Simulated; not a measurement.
**Cu3Sn: one structure**

Consider the following.

```yaml
crystal:
  lattice:
    - [3.88082, 0.00000, 0.00000]
    - [0.00000, 3.88082, 0.00000]
    - [0.00000, 0.00000, 3.88082]
  atoms:
    - { symbol: Cu, position: [0.00000, 0.50000, 0.50000] }
    - { symbol: Cu, position: [0.50000, 0.50000, 0.00000] }
    - { symbol: Cu, position: [0.50000, 0.00000, 0.50000] }
    - { symbol: Sn, position: [0.00000, 0.00000, 0.00000] }
```

Reduce this cell to its standard setting and name the space group.

Cubic, point group m-3m, Pearson symbol cP4, Cu3Au type structure; the primitive cell holds 4 atoms. Sites, in one of the equivalent choices of origin:

Space group Pm-3m (No. 221); a = 3.881 Å, b = 3.881 Å, c = 3.881 Å, α = 90.00°, β = 90.00°, γ = 90.00°

```
atom  site  symmetry       x       y       z
----  ----  --------  ------  ------  ------
Cu      3c    4/mm.m  0.0000  0.5000  0.5000
Sn      1a      m-3m  0.0000  0.0000  0.0000
```

Relaxed structure: PBE, not spin-polarised, no dispersion term. This is a model phase: the elements were set into a structure type, and it need not exist. By spglib and pymatgen, symprec 0.01 Å.
